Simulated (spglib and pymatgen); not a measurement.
```cif
data_Nd3O6Rb3
_chemical_formula_sum 'Rb3 Nd3 O6'
_space_group_name_H-M_alt 'R-3m :H'
_space_group_IT_number 166
_space_group_name_Hall '-R 3 2"'
_cell_length_a 3.64391
_cell_length_b 3.64391
_cell_length_c 19.66696
_cell_angle_alpha 90.000
_cell_angle_beta 90.000
_cell_angle_gamma 120.000
loop_
_atom_site_label
_atom_site_type_symbol
_atom_site_symmetry_multiplicity
_atom_site_Wyckoff_symbol
_atom_site_fract_x
_atom_site_fract_y
_atom_site_fract_z
_atom_site_occupancy
Rb1 Rb 3 a 0.00000 0.00000 0.00000 1
Nd1 Nd 3 b 0.00000 0.00000 0.50000 1
O1 O 6 c 0.00000 0.00000 0.22745 1
```

**Question.** What layers does a cut along (100) meet, and what is the surface unit cell?

**Answer.** Surface mesh 3.644 Å × 19.667 Å, angle 90.0°, area 71.66 Å². The stacking repeats (up to a lateral shift) every 1.052 Å. Layers (atoms within 0.1 Å grouped), per mesh:

```json
[
 {"layer": "1", "height (Å)": "0.00", "atoms": "Nd O2 Rb", "formal charge": "0", "gap to next (Å)": "1.05"}
]
```

With formal charges Rb +1, Nd +3, O -2: every layer is neutral, Tasker type I (non-polar).

Structure: Materials Project mp-7973, relaxed with DFT. Worked out with spglib and pymatgen to 0.01 Å.
